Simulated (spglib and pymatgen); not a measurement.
Film: Br, Immm (No. 71), a = 2.5735 Å, b = 3.4400 Å, c = 7.1560 Å, α = β = γ = 90.00°.

Substrate: GaN, P6₃mc (No. 186), a = b = 3.1889 Å, c = 5.1924 Å, α = β = 90.00°, γ = 120.00°; face (100).

Task: How well do low-index faces of Br match GaN (100)? Give a small common cell within about 3 % in length and 1 % in angle.

Result: Several could match; the one computed here: lattice matching after Zur and McGill, cells up to 250 Å², about 3 % in length and 1 % in angle, strain as put on the film; geometry alone, chemistry at the interface ignored.

```json
[
 {"film face": "(100)", "film meshes": "none", "substrate meshes": "–", "area (Å²)": "–", "side 1 (Å)": "–", "side 2 (Å)": "–", "angle (°)": "–", "strain 1 (%)": "–", "strain 2 (%)": "–"},
 {"film face": "(010)", "film meshes": "8", "substrate meshes": "9", "area (Å²)": "149.0", "side 1 (Å)": "5.19", "side 2 (Å)": "28.70", "angle (°)": "90.0", "strain 1 (%)": "+0.9", "strain 2 (%)": "+0.3"},
 {"film face": "(001)", "film meshes": "15", "substrate meshes": "8", "area (Å²)": "132.5", "side 1 (Å)": "6.09", "side 2 (Å)": "21.77", "angle (°)": "86.9", "strain 1 (%)": "-1.6", "strain 2 (%)": "+1.3"},
 {"film face": "(110)", "film meshes": "10", "substrate meshes": "9", "area (Å²)": "149.0", "side 1 (Å)": "8.22", "side 2 (Å)": "18.28", "angle (°)": "82.4", "strain 1 (%)": "-1.5", "strain 2 (%)": "-1.8"}
]
```

GaN: Coordinates from mp-804 of the Materials Project (computed, not measured).

Coordinates from mp-998864 of the Materials Project (computed, not measured). By spglib and pymatgen, symprec 0.01 Å.
